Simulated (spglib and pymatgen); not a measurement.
# PrP: a form to analyse

This cell was written in a non-standard basis with a shifted origin.

```
CELL_PARAMETERS angstrom
     -4.89802    -4.79683    -2.51707
     -5.68285    -8.58352    -0.83671
     -3.73499    -2.07514     4.15943
ATOMIC_POSITIONS crystal
  P  0.97319 0.33524 0.76186
  P  0.97319 0.83524 0.26186
  Pr 0.97319 0.83524 0.76186
  Pr 0.97319 0.33524 0.26186
```

Reduce this cell to its standard setting and name the space group.

Cubic, point group m-3m, Pearson symbol cF8, rock salt structure; the primitive cell holds 2 atoms. Sites, in one of the equivalent choices of origin:

Space group Fm-3m (No. 225); a = 5.9630 Å, b = 5.9630 Å, c = 5.9630 Å, α = 90.00°, β = 90.00°, γ = 90.00°

| atom | site | symmetry | x | y | z |
|---|---|---|---|---|---|
| Pr | 4b | m-3m | 0.5000 | 0.5000 | 0.5000 |
| P | 4a | m-3m | 0.0000 | 0.0000 | 0.0000 |

Coordinates from mp-601 of the Materials Project (computed, not measured). Analysis: spglib and pymatgen, 0.01 Å.
